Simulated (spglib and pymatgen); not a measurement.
Simulated powder pattern, Co Kα, λ = 1.79026 Å (kinematic, ideal powder, no thermal factors, no anomalous dispersion; the 14 strongest lines at most, above 1 %, up to 2θ = 90°):

```tsv
2θ (°)	I/Imax (%)
22.05	6.5
38.69	25
42.36	67
44.98	9.7
45.81	100
46.64	90
48.24	21
51.40	23
53.64	12
72.54	25
75.04	25
79.31	34
81.14	12
82.98	31
```

Question: Which structure gives this pattern?
A) TmMg, Pm-3m (No. 221), a = b = c = 3.7470 Å, α = β = γ = 90.00°
B) TmHg, Pm-3m (No. 221), a = b = c = 3.6444 Å, α = β = γ = 90.00°
C) ReP3, Pnma (No. 62), a = 15.3663 Å, b = 3.1485 Å, c = 5.1249 Å, α = β = γ = 90.00°
D) TmRe2, P6₃/mmc (No. 194), a = b = 5.4047 Å, c = 8.7613 Å, α = β = 90.00°, γ = 120.00°

Answer: D, TmRe2, P6₃/mmc (No. 194), a = b = 5.4047 Å, c = 8.7613 Å, α = β = 90.00°, γ = 120.00°

Other candidates: TmHg, DFT-relaxed, Materials Project mp-11475; TmMg, DFT-relaxed, Materials Project mp-1505; ReP3, DFT-relaxed, Materials Project mp-1188155.

Coordinates from mp-1101985 of the Materials Project (computed, not measured). Worked out with spglib and pymatgen to 0.01 Å.
